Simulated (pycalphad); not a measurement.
Source of the numbers: pycalphad with the COST 507 light-alloy database (1999); pressure 1 atm. The data set is of 1999 and partly superseded. Kinetics are ignored, which matters at the lower temperatures.

## Al-0.56Li-0.42Cu (at.%): equilibrium cooling sequence

```json
[
 {"T (°C)": "658.1", "phases above": "LIQUID", "phases below": "FCC_A1 + LIQUID"},
 {"T (°C)": "633.6", "phases above": "FCC_A1 + LIQUID", "phases below": "FCC_A1"},
 {"T (°C)": "359.3", "phases above": "FCC_A1", "phases below": "ALCU_THETA + FCC_A1"},
 {"T (°C)": "355.3", "phases above": "ALCU_THETA + FCC_A1", "phases below": "ALCULI_TB + ALCU_THETA + FCC_A1"},
 {"T (°C)": "354.3", "phases above": "ALCULI_TB + ALCU_THETA + FCC_A1", "phases below": "ALCULI_TB + FCC_A1"},
 {"T (°C)": "209.2", "phases above": "ALCULI_TB + FCC_A1", "phases below": "ALCULI_T1 + ALCULI_TB + FCC_A1"},
 {"T (°C)": "130.5", "phases above": "ALCULI_T1 + ALCULI_TB + FCC_A1", "phases below": "ALCULI_T1 + FCC_A1"}
]
```

Changes were sought between steps of 25 K, so a narrower field can be missed.

Database names, with the compositions (at.%) that they take in these runs: ALCULI_TB: Al 60 Cu 32 Li 8; ALCULI_T1: Al 50 Li 25 Cu 25. FCC_A1 is fcc.
